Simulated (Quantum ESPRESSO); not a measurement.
# Worked example: self-consistent single point of Mg9Si5 (P1, 28 atoms in the cell) in Quantum ESPRESSO

Method of the run: PBEsol, GBRV 1.5 ultrasoft (PBESOL) pseudopotentials (plane waves; Quantum ESPRESSO).

This input was run:

```fortran
&control
    calculation = 'scf'
    prefix = 'pwscf'
    outdir = './work'
    pseudo_dir = './'
    tprnfor = .true.
    tstress = .true.
/
&system
    ibrav = 0
    nat = 28
    ntyp = 2
    ecutwfc = 40
    ecutrho = 200
    occupations = 'smearing'
    smearing = 'methfessel-paxton'
    degauss = 0.0099958
/
&electrons
    conv_thr = 1.0d-10
    mixing_beta = 0.7
/
ATOMIC_SPECIES
Mg    24.3050  mg_pbesol_v1.4.uspp.F.UPF
Si    28.0850  si_pbesol_v1.uspp.F.UPF
CELL_PARAMETERS angstrom
   7.17574000     0.00000000     0.00000000
  -3.52774500     6.35754600     0.00000000
  -3.37259000    -1.99779300    12.19409600
ATOMIC_POSITIONS crystal
Mg    0.06807600    0.43111200    0.60544900
Mg    0.76886800    0.54709600    0.45403100
Mg    0.57690700    0.71138600    0.61620600
Mg    0.23207000    0.22524900    0.45743600
Mg    0.31154800    0.94545000    0.62335300
Mg    0.55464100    0.03737500    0.46412300
Mg    0.07697500    0.21718600    0.11975000
Mg    0.26879400    0.55358300    0.95329900
Mg    0.57955600    0.45217400    0.09586400
Mg    0.80294200    0.81269700    0.95765600
Mg    0.65598500    0.85992500    0.15585000
Mg    0.53880900    0.06275200    0.94154500
Mg    0.83711200    0.28441900    0.28841300
Mg    0.01834000    0.74825400    0.78531500
Mg    0.40679400    0.57250900    0.30567200
Mg    0.45568900    0.36726800    0.79539700
Mg    0.06327900    0.61858800    0.13355000
Mg    0.81530300    0.13842500    0.78979700
Si    0.08979900    0.88385000    0.32179100
Si    0.83459600    0.94541700    0.40051500
Si    0.96439600    0.01506200    0.61773800
Si    0.19405300    0.13416700    0.92378500
Si    0.41282100    0.21207500    0.28914300
Si    0.44350200    0.77093900    0.79368500
Si    0.35475400    0.01150800    0.11148300
Si    0.82667400    0.42931700    0.92953700
Si    0.64646100    0.35515600    0.62010600
Si    0.20127700    0.65709300    0.44928100
K_POINTS automatic
3 3 2  1 1 1
```

The program printed (abridged):

```
     G-vector sticks info
     --------------------
     sticks:   dense  smooth     PW     G-vecs:    dense   smooth      PW
     Sum        2587    2077    589               179269   128315   19775

     bravais-lattice index     =            0
     lattice parameter (alat)  =      13.5602  a.u.
     unit-cell volume          =    3754.0704 (a.u.)^3
     number of atoms/cell      =           28
     number of atomic types    =            2
     number of electrons       =       220.00
     number of Kohn-Sham states=          132
     kinetic-energy cutoff     =      40.0000  Ry
     charge density cutoff     =     200.0000  Ry
     scf convergence threshold =      1.0E-10
     mixing beta               =       0.7000
     number of iterations used =            8  plain     mixing
     Exchange-correlation= SLA  PW   PSX  PSC
                           (   1   4  10   8   0   0   0)

     crystal axes: (cart. coord. in units of alat)
               a(1) = (   1.000000   0.000000   0.000000 )
               a(2) = (  -0.491621   0.885978   0.000000 )
               a(3) = (  -0.469999  -0.278409   1.699350 )

     reciprocal axes: (cart. coord. in units 2 pi/alat)
               b(1) = (  1.000000  0.554891  0.367485 )
               b(2) = ( -0.000000  1.128697  0.184918 )
               b(3) = (  0.000000 -0.000000  0.588460 )

     ./mg_pbesol_v1.4.uspp.F.UPF
     Pseudo is Ultrasoft, Zval = 10.0
     Using radial grid of  821 points,  7 beta functions with:
     Q(r) pseudized with  8 coefficients,  rinner =    1.200   1.200   1.200
                                                       1.200   1.200

     ./si_pbesol_v1.uspp.F.UPF
     Pseudo is Ultrasoft + core correction, Zval =  4.0
     Using radial grid of  899 points,  6 beta functions with:
     Q(r) pseudized with  8 coefficients,  rinner =    0.900   0.900   0.900
                                                       0.900   0.900

   [... lines left out ...]
        27        Si     tau(  27) = (   0.1804097   0.1420170   1.0537773  )
        28        Si     tau(  28) = (  -0.3329253   0.4570858   0.7634858  )

     number of k points=     9  Methfessel-Paxton smearing, width (Ry)=  0.0100
                       cart. coord. in units 2pi/alat
        k(    1) = (   0.1666667   0.2805979   0.2391821), wk =   0.2222222
        k(    2) = (   0.1666667   0.2805979  -0.0550480), wk =   0.2222222
        k(    3) = (   0.1666667  -0.4718664   0.1159038), wk =   0.2222222
        k(    4) = (   0.1666667  -0.4718664  -0.1783263), wk =   0.2222222
        k(    5) = (   0.1666667  -0.0956343   0.1775430), wk =   0.2222222
        k(    6) = (   0.1666667  -0.0956343  -0.1166871), wk =   0.2222222
        k(    7) = (  -0.5000000  -0.0893294  -0.0058079), wk =   0.2222222
        k(    8) = (  -0.5000000  -0.0893294  -0.3000380), wk =   0.2222222
        k(    9) = (  -0.5000000  -0.8417938  -0.1290862), wk =   0.2222222

     Dense  grid:   179269 G-vectors     FFT dimensions: (  64,  64, 120)

     Smooth grid:   128315 G-vectors     FFT dimensions: (  60,  60, 100)

     Initial potential from superposition of free atoms

     starting charge     214.5894, renormalised to     220.0000
     Self-consistent Calculation

     iteration #  1     ecut=    40.00 Ry     beta= 0.70
     Davidson diagonalization with overlap
     ethr =  1.00E-02,  avg # of iterations =  6.0

     total energy              =   -2346.49925240 Ry
     estimated scf accuracy    <       3.40580364 Ry

     iteration #  2     ecut=    40.00 Ry     beta= 0.70
     Davidson diagonalization with overlap
     ethr =  1.55E-03,  avg # of iterations =  3.0

     total energy              =   -2345.18181432 Ry
     estimated scf accuracy    <       8.54748395 Ry

     iteration #  3     ecut=    40.00 Ry     beta= 0.70
     Davidson diagonalization with overlap
     ethr =  1.55E-03,  avg # of iterations =  5.6

     total energy              =   -2344.51829556 Ry
     estimated scf accuracy    <      42.05152143 Ry

   [... 14 blocks of this kind left out ...]

     iteration # 18     ecut=    40.00 Ry     beta= 0.70
     Davidson diagonalization with overlap
     ethr =  5.15E-13,  avg # of iterations =  2.0

     total energy              =   -2347.67590980 Ry
     estimated scf accuracy    <          1.4E-09 Ry

     iteration # 19     ecut=    40.00 Ry     beta= 0.70
     Davidson diagonalization with overlap
     ethr =  5.15E-13,  avg # of iterations =  2.0
     End of self-consistent calculation

          k = 0.1667 0.2806 0.2392 ( 16022 PWs)   bands (ev):

   -69.4528 -69.3065 -69.2945 -69.2504 -69.2352 -69.2305 -69.1993 -69.1819
   -69.1684 -69.1455 -69.1362 -69.1229 -69.1194 -69.0858 -69.0494 -68.9585
   -68.8713 -68.8444 -36.4204 -36.4092 -36.3997 -36.2783 -36.2650 -36.2621
   -36.2568 -36.2541 -36.2471 -36.2297 -36.2205 -36.2090 -36.2079 -36.2046
   -36.2013 -36.1953 -36.1865 -36.1823 -36.1666 -36.1624 -36.1562 -36.1544
   -36.1497 -36.1407 -36.1370 -36.1333 -36.1279 -36.1135 -36.1105 -36.1103
   -36.1018 -36.0998 -36.0974 -36.0943 -36.0899 -36.0879 -36.0836 -36.0761
   -36.0699 -36.0545 -36.0453 -36.0436 -36.0247 -36.0129 -36.0080 -35.9270
   -35.9231 -35.9165 -35.8480 -35.8403 -35.8384 -35.8251 -35.8066 -35.7986
    -3.6977  -2.8973  -2.3340  -1.8359  -1.4966  -1.3679  -1.2131  -0.6854
    -0.2576   0.4351   1.4604   1.6207   1.7686   1.9590   2.3019   2.4809
     2.6017   2.9911   3.0494   3.2247   3.4189   3.5124   3.7462   3.8161
     3.9166   4.1771   4.3795   4.4579   4.6154   4.8277   5.0588   5.1419
     5.3611   5.6550   5.8481   5.9956   6.3561   6.4977   6.7410   7.0171
     7.2626   7.5224   7.6115   7.8224   8.0050   8.1137   8.1856   8.3699
     8.5528   8.6203   8.8250   8.9200   9.0329   9.2831   9.3293   9.4075
     9.6656   9.7958   9.8696   9.9393

          k = 0.1667 0.2806-0.0550 ( 16063 PWs)   bands (ev):

   -69.4528 -69.3065 -69.2945 -69.2504 -69.2352 -69.2305 -69.1993 -69.1819
   -69.1684 -69.1455 -69.1362 -69.1229 -69.1194 -69.0858 -69.0494 -68.9585
   -68.8713 -68.8444 -36.4204 -36.4092 -36.3997 -36.2783 -36.2650 -36.2621
   -36.2568 -36.2541 -36.2471 -36.2297 -36.2205 -36.2090 -36.2079 -36.2046
   -36.2013 -36.1953 -36.1865 -36.1823 -36.1666 -36.1624 -36.1562 -36.1544
   -36.1497 -36.1407 -36.1370 -36.1333 -36.1279 -36.1135 -36.1105 -36.1103
   -36.1018 -36.0998 -36.0974 -36.0943 -36.0899 -36.0879 -36.0836 -36.0761
   -36.0699 -36.0545 -36.0453 -36.0436 -36.0247 -36.0129 -36.0080 -35.9270
   -35.9231 -35.9165 -35.8480 -35.8403 -35.8384 -35.8251 -35.8066 -35.7986
    -3.7083  -2.8542  -2.2708  -1.9392  -1.6947  -1.2921  -1.1474  -0.6759
   [... lines left out ...]
     the Fermi energy is     6.6368 ev
!    total energy              =   -2347.67590980 Ry
   [... lines left out ...]

     convergence has been achieved in  19 iterations

     Forces acting on atoms (cartesian axes, Ry/au):

     atom    1 type  1   force =    -0.00666908   -0.01192234    0.02993651
     atom    2 type  1   force =     0.00730349    0.01467590   -0.00186206
     atom    3 type  1   force =    -0.00584906   -0.02626783   -0.00042228
     atom    4 type  1   force =     0.01740998    0.05670352    0.03496842
     atom    5 type  1   force =    -0.01606332   -0.00141051    0.01254005
     atom    6 type  1   force =     0.01427332    0.01503282   -0.01070229
   [... 17 lines left out ...]
     atom   24 type  2   force =     0.00003388   -0.04295546   -0.03024681
     atom   25 type  2   force =    -0.01238229    0.02017153   -0.00126145
     atom   26 type  2   force =     0.02152490    0.05405158    0.01404596
     atom   27 type  2   force =    -0.00559589    0.00305757    0.01124039
     atom   28 type  2   force =     0.00204352   -0.01231933   -0.02117164

     Total force =     0.163850     Total SCF correction =     0.000017

          total   stress  (Ry/bohr**3)                   (kbar)     P=       -1.47
  -0.00001209   0.00001208   0.00002404           -1.78        1.78        3.54
   0.00001208   0.00000226   0.00001545            1.78        0.33        2.27
   0.00002404   0.00001545  -0.00002010            3.54        2.27       -2.96

   JOB DONE.
```

The run converged in 19 iterations.

The starting cell comes from a database of computed structures (which also holds hypothetical and non-ambient phases and stackings), without a prior relaxation at this level. Its atoms were displaced at random from the sites of space group no. 1. Forces in this geometry exceed 1 eV/Å.

Cost on one core of a shared machine: roughly 20 min.
